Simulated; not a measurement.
F₅Te, SMILES F[Te](F)(F)(F)F, multiplicity 2.

The structure is a stationary point at B3LYP-D3(BJ)/def2-SVP. The isomer is the one that the SMILES or the coordinates give; other isomers of the formula were not compared. The def2 effective core potentials stand for the cores of Te; spin–orbit coupling is left out.

Two levels are set side by side: PBE/def2-TZVPD and CAM-B3LYP/def2-TZVPD. Energy differences of separate SCF runs at the same geometry; the states with an electron removed or added have multiplicity 1 and 1. Differences are taken from unrounded values.

| quantity | CAM-B3LYP |
|---|---|
| vertical ionisation energy (eV) | 12.66 |
| vertical electron affinity (eV) | 5.04 |

Question: What does PBE give, and how far is it from CAM-B3LYP? (The exact figures need the calculation; the answer reports its results.)

Answer: 
```
quantity                           PBE  PBE minus CAM-B3LYP
-------------------------------  -----  -------------------
vertical ionisation energy (eV)  11.89                -0.77
vertical electron affinity (eV)   4.52                -0.51
```
